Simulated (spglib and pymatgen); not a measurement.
TiAs: one structure

```cif
data_As4Ti4
_chemical_formula_sum 'Ti4 As4'
_space_group_name_H-M_alt 'P63/mmc'
_space_group_IT_number 194
_space_group_name_Hall '-P 6c 2c'
_cell_length_a 3.64445
_cell_length_b 3.64445
_cell_length_c 12.04348
_cell_angle_alpha 90.000
_cell_angle_beta 90.000
_cell_angle_gamma 120.000
loop_
_atom_site_label
_atom_site_type_symbol
_atom_site_symmetry_multiplicity
_atom_site_Wyckoff_symbol
_atom_site_fract_x
_atom_site_fract_y
_atom_site_fract_z
_atom_site_occupancy
Ti1 Ti 4 f 0.33333 0.66667 0.11749 1
As1 As 2 a 0.00000 0.00000 0.00000 1
As2 As 2 d 0.66667 0.33333 0.25000 1
```

Problem. Compute the powder pattern for Cu Kα radiation (λ = 1.54184 Å).

Solution. Simulated powder pattern, Cu Kα, λ = 1.54184 Å (kinematic, ideal powder, no thermal factors, no anomalous dispersion; the 30 strongest lines at most, above 1 %, up to 2θ = 90°):

| 2θ (°) | d (Å) | I/Imax (%) | hkl |
|---|---|---|---|
| 29.25 | 3.053 | 1.2 | (1 0 -1 1) |
| 29.67 | 3.011 | 6.0 | (0004) |
| 32.02 | 2.795 | 99 | (1 0 -1 2) |
| 36.20 | 2.481 | 100 | (1 0 -1 3) |
| 41.45 | 2.179 | 28 | (1 0 -1 4) |
| 47.48 | 1.915 | 31 | (1 0 -1 5) |
| 50.06 | 1.822 | 68 | (1 1 -2 0) |
| 54.15 | 1.694 | 29 | (1 0 -1 6) |
| 59.28 | 1.559 | 6.1 | (1 1 -2 4) |
| 60.66 | 1.527 | 16 | (2 0 -2 2) |
| 61.61 | 1.505 | 11 | (0008) |
| 63.32 | 1.469 | 18 | (2 0 -2 3) |
| 66.95 | 1.398 | 6.1 | (2 0 -2 4) |
| 71.47 | 1.320 | 8.5 | (2 0 -2 5) |
| 76.84 | 1.241 | 10 | (2 0 -2 6) |
| 77.47 | 1.232 | 1.0 | (1 0 -1 9) |
| 82.42 | 1.170 | 13 | (2 1 -3 2) |
| 83.25 | 1.161 | 27 | (1 1 -2 8) |
| 84.78 | 1.144 | 15 | (2 1 -3 3) |
| 86.49 | 1.125 | 4.4 | (1 0 -1 10) |
| 88.07 | 1.109 | 5.7 | (2 1 -3 4) |

Coordinates from mp-1822 of the Materials Project (computed, not measured). (spglib and pymatgen; tolerance 0.01 Å.)
